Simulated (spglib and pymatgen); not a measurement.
Simulated powder pattern, Fe Kα, λ = 1.93735 Å (kinematic, ideal powder, no thermal factors, no anomalous dispersion; the 14 strongest lines at most, above 1 %, up to 2θ = 90°):

```csv
2θ (°),I/Imax (%)
26.07,67
37.13,18
37.27,19
41.73,98
41.83,100
46.05,17
60.47,66
60.67,65
66.83,19
67.12,37
67.22,19
70.14,19
70.33,15
70.35,15
```

Question: To which candidate does the pattern belong?
(A) Ge3Rh2Se3, R-3, hexagonal axes (No. 148), a = b = 12.1249 Å, c = 14.9356 Å, α = β = 90.00°, γ = 120.00°
(B) Ge(SeO3)2, Pa-3 (No. 205), a = b = c = 7.7981 Å, α = β = γ = 90.00°
(C) Tl4GeSe4, C2/c (No. 15), a = 12.0512 Å, b = 7.5303 Å, c = 25.4190 Å, α = γ = 90.00°, β = 100.43°
(D) SnGeSe2, Pmc2₁ (No. 26), a = 3.9596 Å, b = 4.6770 Å, c = 11.3708 Å, α = β = γ = 90.00°

Answer: A, Ge3Rh2Se3, R-3, hexagonal axes (No. 148), a = b = 12.1249 Å, c = 14.9356 Å, α = β = 90.00°, γ = 120.00°

Other candidates: SnGeSe2, DFT-relaxed, Materials Project mp-1218835; Tl4GeSe4, DFT-relaxed, Materials Project mp-1196396; Ge(SeO3)2, DFT-relaxed, Materials Project mp-1204060.

The structure is the DFT-relaxed one (GGA, GGA+U or r2SCAN) of Materials Project entry mp-976401. Worked out with spglib and pymatgen to 0.01 Å.
